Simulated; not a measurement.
Habitual settings against a tight run: Sr2Mg (P1, 6 atoms in the cell)

Self-consistent single point.

```yaml
crystal:
  lattice:
    - [6.82369, -2.00527, 0.00000]
    - [6.82369, 2.00527, 0.00000]
    - [-3.94291, 0.00000, 9.47265]
  atoms:
    - { symbol: Sr, position: [0.17744, 0.16299, 0.11493] }
    - { symbol: Sr, position: [0.83395, 0.84264, 0.89016] }
    - { symbol: Sr, position: [0.47857, 0.47964, 0.30109] }
    - { symbol: Sr, position: [0.49272, 0.52780, 0.69867] }
    - { symbol: Mg, position: [0.83100, 0.78460, 0.43335] }
    - { symbol: Mg, position: [0.18632, 0.20234, 0.56179] }
```

Computed with LDA (PW92), harder PAW files (source: dft) made with PBE (plane waves).

Base settings: basis.ecutwfc = 45.6 Ry; kpoints.mp_grid.grid = 5 5 2; hamiltonian.xc = lda; hamiltonian.pseudopotentials = {kind: paw, source: dft}; scf.occupations.method = fermi_dirac; scf.occupations.width = 0.0073 Ry.

Tight run (finer mesh or higher cutoff; not a proven limit): basis.ecutwfc: 45.6 Ry → 63.9 Ry; kpoints.mp_grid.grid: 5 5 2 → 7 7 3; scf.convergence.dr2_threshold: default (1e-07 eV) → 1e-09 eV. It gave Fermi level (on the code's own zero) 5.01 eV; pressure -1.55 GPa; largest force (vector length) 0.208 eV/Å.

Quick runs, as changes from the base:
- A: the base itself
- B: basis.ecutwfc: 45.6 Ry → 27.2 Ry; kpoints.mp_grid.grid: 5 5 2 → 1 1 1; scf.occupations.method: fermi_dirac → gaussian; scf.occupations.width: 0.0073 Ry → 0.0147 Ry; kpoints.mp_grid.shift: default → 0.5 0.5 0.5
- C: kpoints.mp_grid.grid: 5 5 2 → 4 4 4
- D: basis.ecutwfc: 45.6 Ry → 27.2 Ry; kpoints.mp_grid.grid: 5 5 2 → 3 3 3; scf.occupations.method: fermi_dirac → cold; scf.occupations.width: 0.0073 Ry → 0.02 Ry

Energies are extrapolated to zero smearing width, which holds to low order in the width alone.

Dashes: time of B, D, under 30 s.

The count of work is k-points × plane waves × bands × iterations; it is no time. Core times come from one kind of shared machine and are given to one figure; runs under 30 s give none.

Pressures in the table are the program's without its Pulay estimate, at a fixed set of plane waves; the tight run's value above holds the estimate.

The starting cell comes from a database of computed structures (which also holds hypothetical and non-ambient phases and stackings), without a prior relaxation at this level. Its atoms were displaced at random from the sites of space group no. 12.

```tsv
run	energy less tight (meV/atom)	pressure less tight (GPa)	largest miss in a force vector (eV/Å)	count of work / tight	core time / tight (rough)
A	-14.1	-0.03	0.025	0.15	0.2
B	-745.8	-6.68	1.106	0.0027	–
C	10.2	0.01	0.118	0.24	0.3
D	291.3	-7.15	0.206	0.043	–
```

Among the runs at the tight run's level, the energy misses run from 10.2 to 745.8 meV/atom.

Left out of this page: 2 runs of the series outside the window shown, repeating another row's setting, or not comparable.

Keys are those of the program.
